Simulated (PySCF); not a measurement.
Gas-phase reaction: 4 GaCl + 2 HF + 4 F = 2 GaHCl2 + Ga2F6

Computed with PySCF and rigid-rotor harmonic-oscillator thermochemistry at 1 bar. † marks an energy on the PBE0/def2-TZVP geometry and frequencies. CCSD(T) freezes the core. Open shells (unrestricted): F (multiplicity 2, electronic degeneracy 6); the rest are closed-shell singlets. Spin-orbit splitting is ignored; it lowers the true energy and changes the entropy of F. Ga: all electrons, no relativistic terms. GaHCl2, Ga2F6: computed as isolated molecules; such fragments, hydroxides, amides, oligomers or adducts are transient or little studied in the gas. CCSD(T) isn't extrapolated to the basis-set limit. The harmonic model lacks anharmonicity and excited electronic states, which grow with temperature; levels with a mode under 35 cm⁻¹ are left out. Soft modes under 120 cm⁻¹ make the harmonic entropy rough for Ga2F6.

ΔH° and ΔS° at 298 K: BLYP/def2-TZVP† -1816 kJ, -921 J/K; CCSD(T)/def2-SVP† -2000 kJ, -921 J/K; PBE0/def2-QZVP† -1926 kJ, -921 J/K; r2SCAN/def2-TZVP† -2048 kJ, -921 J/K; ωB97M-V/def2-TZVP† -1966 kJ, -921 J/K.

Question: With the heat capacities included, give log10 K (1 bar) at 800, 1000, 1200, 1600, 1800 K from BLYP/def2-TZVP†, CCSD(T)/def2-SVP†, PBE0/def2-QZVP†, r2SCAN/def2-TZVP†, ωB97M-V/def2-TZVP†.

Answer: 
```
T (K)  BLYP/def2-TZVP†  CCSD(T)/def2-SVP†  PBE0/def2-QZVP†  r2SCAN/def2-TZVP†  ωB97M-V/def2-TZVP†
-----  ---------------  -----------------  ---------------  -----------------  ------------------
800               70.6               82.7             77.8               85.8                80.5
1000              47.1               56.7             52.9               59.3                55.0
1200              31.5               39.5             36.3               41.6                38.0
1600              12.1               18.1             15.7               19.7                17.0
1800               5.7               11.1              8.9               12.5                10.1
```
